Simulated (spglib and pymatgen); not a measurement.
The cell below is in an arbitrary setting: basis, origin, orientation and order of atoms are not standard.

```cif
data_CuF6Ti
_chemical_formula_sum 'Cu1 F6 Ti1'
_space_group_name_H-M_alt 'P 1'
_space_group_IT_number 1
_cell_length_a 5.28848
_cell_length_b 7.26642
_cell_length_c 5.13637
_cell_angle_alpha 90.703
_cell_angle_beta 116.783
_cell_angle_gamma 136.923
loop_
_space_group_symop_operation_xyz
  'x, y, z'
loop_
_atom_site_label
_atom_site_type_symbol
_atom_site_fract_x
_atom_site_fract_y
_atom_site_fract_z
_atom_site_occupancy
Cu1 Cu 0.82930 0.17106 0.79302 1
F1 F 0.83429 0.42663 0.91036 1
F2 F 0.45790 0.54389 0.91674 1
F3 F 0.24203 0.31314 0.33633 1
F4 F 0.20070 0.79823 0.66930 1
F5 F 0.82431 0.91549 0.67568 1
F6 F 0.41657 0.02898 0.24971 1
Ti1 Ti 0.82930 0.67106 0.79302 1
```

Problem. Determine the space group and list the independent atoms.

Solution. Triclinic, point group -1, Pearson symbol aP8; the primitive cell holds 8 atoms. Sites, in one of the equivalent choices of origin:

Space group P-1 (No. 2); a = 4.9629 Å, b = 5.0613 Å, c = 5.2885 Å, α = 62.54°, β = 89.78°, γ = 61.64°

| atom | site | symmetry | x | y | z |
|---|---|---|---|---|---|
| Ti | 1f | -1 | 0.5000 | 0.0000 | 0.5000 |
| Cu | 1a | -1 | 0.0000 | 0.0000 | 0.0000 |
| F | 2i | 1 | 0.1382 | 0.1173 | 0.2506 |
| F | 2i | 1 | 0.2491 | 0.1237 | 0.7442 |
| F | 2i | 1 | 0.4012 | 0.4567 | 0.2707 |

Coordinates from mp-1025502 of the Materials Project (computed, not measured). (spglib and pymatgen; tolerance 0.01 Å.)
